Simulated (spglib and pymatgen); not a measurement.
Sr₂YGaCu₂O₇: a form to analyse

```cif
data_Cu8Ga4O28Sr8Y4
_chemical_formula_sum 'Sr8 Y4 Ga4 Cu8 O28'
_space_group_name_H-M_alt 'Ima2'
_space_group_IT_number 46
_space_group_name_Hall 'I 2 -2a'
_cell_length_a 23.22587
_cell_length_b 5.52988
_cell_length_c 5.42112
_cell_angle_alpha 90.000
_cell_angle_beta 90.000
_cell_angle_gamma 90.000
loop_
_atom_site_label
_atom_site_type_symbol
_atom_site_symmetry_multiplicity
_atom_site_Wyckoff_symbol
_atom_site_fract_x
_atom_site_fract_y
_atom_site_fract_z
_atom_site_occupancy
Sr1 Sr 8 c 0.65130 0.01820 0.00350 1
Y1 Y 4 a 0.00000 0.00000 0.00000 1
Ga1 Ga 4 b 0.25000 0.43040 0.03960 1
Cu1 Cu 8 c 0.07110 0.49910 0.00010 1
O1 O 8 c 0.06140 0.74870 0.25150 1
O2 O 4 b 0.25000 0.38430 0.39260 1
O3 O 8 c 0.67690 0.04450 0.47420 1
O4 O 8 c 0.06390 0.24920 0.25000 1
```

Question: With the formal charges Sr +2, Y +3, Ga +3, Cu +2, O -2, give the electrostatic site potentials and the Ewald energy per formula unit.

Answer: Ewald energy -340.62 eV per Sr2YGaCu2O7 (-32864 kJ/mol). Potentials: Sr (8c) -19.40 V, Y (4a) -29.25 V, Ga (4b) -33.84 V, Cu (8c) -25.89 V, O (8c at 0.061, 0.749, 0.252) 21.90 V, O (4b) 24.69 V, O (8c at 0.677, 0.044, 0.474) 21.59 V, O (8c at 0.064, 0.249, 0.250) 21.87 V (zero of potential: the cell average). This is the point-charge term alone, without repulsion, polarisation or covalency.

Structure: Materials Project mp-556575, relaxed with DFT. (spglib and pymatgen; tolerance 0.01 Å.)
